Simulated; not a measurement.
Potential energy curve for SMILES [OH][Zr]([OH])([OH])[OH]. The Zr1–O8 bond (Zr1 also carries O, O, O; O8 carries H) is varied alone, starting from the PBE0/def2-TZVP, def2 effective core potentials past Kr optimised geometry.

Methods: RKS-PBE = unnamed code with restricted PBE/def2-TZVP, def2 effective core potentials past Kr; UKS-PBE = unrestricted PBE/def2-TZVP, def2 effective core potentials past Kr; RKS-B3LYP = restricted B3LYP/def2-TZVP, def2 effective core potentials past Kr; UKS-PBE0 = unrestricted PBE0/def2-TZVP, def2 effective core potentials past Kr.

Energies relative to the lowest point of each curve near equilibrium, in kJ/mol; the last columns give the difference from UKS-PBE0:

```tsv
R / Å	RKS-PBE	UKS-PBE	RKS-B3LYP	UKS-PBE0	RKS-PBE − UKS-PBE0	UKS-PBE − UKS-PBE0	RKS-B3LYP − UKS-PBE0
1.57	306.1	306.1	311.6	292.6	13.5	13.5	19.0
1.68	126.8	126.8	129.0	117.1	9.7	9.7	12.0
1.80	31.3	31.3	31.7	26.2	5.2	5.2	5.6
1.89	3.8	3.8	3.8	2.2	1.6	1.6	1.6
1.93	0.0	0.0	0.0	0.0	0.0	0.0	0.0
2.01	3.5	3.5	3.8	6.7	-3.2	-3.2	-2.8
2.08	15.5	15.5	16.5	21.4	-5.9	-5.9	-5.0
2.18	42.2	42.2	44.3	51.8	-9.6	-9.6	-7.6
2.34	96.9	96.9	101.3	112.1	-15.3	-15.3	-10.8
2.53	167.0	167.0	174.9	188.3	-21.3	-21.3	-13.5
2.85	275.8	275.8	289.8	306.1	-30.3	-30.3	-16.3
3.14	355.1	355.1	375.2	393.3	-38.2	-38.2	-18.1
3.53	431.1	427.6	459.9	470.8	-39.6	-43.1	-10.8
4.08	492.3	473.6	530.7	511.4	-19.0	-37.7	19.3
4.78	530.2	497.2	576.9	528.3	1.9	-31.2	48.6
5.55	550.4	508.1	603.6	534.7	15.7	-26.6	68.9
```

RKS-PBE is furthest from UKS-PBE0 at 3.53 (-39.6 kJ/mol, below); its mean absolute difference over the points is 14.4 kJ/mol.

UKS-PBE is furthest from UKS-PBE0 at 3.53 (-43.1 kJ/mol, below); its mean absolute difference over the points is 18.3 kJ/mol.

RKS-B3LYP is furthest from UKS-PBE0 at 5.55 (68.9 kJ/mol, above); its mean absolute difference over the points is 16.2 kJ/mol.

The restricted form behind RKS-PBE, RKS-B3LYP keeps the bonding electrons paired and can't separate into open-shell fragments. The unrestricted determinant behind UKS-PBE is spin-contaminated at 3.53 to 5.55 Å (<S²> up to 0.7, against 0.00 for a pure singlet). The unrestricted determinant behind UKS-PBE0 is spin-contaminated at 3.53 to 5.55 Å (<S²> up to 0.9, against 0.00 for a pure singlet).
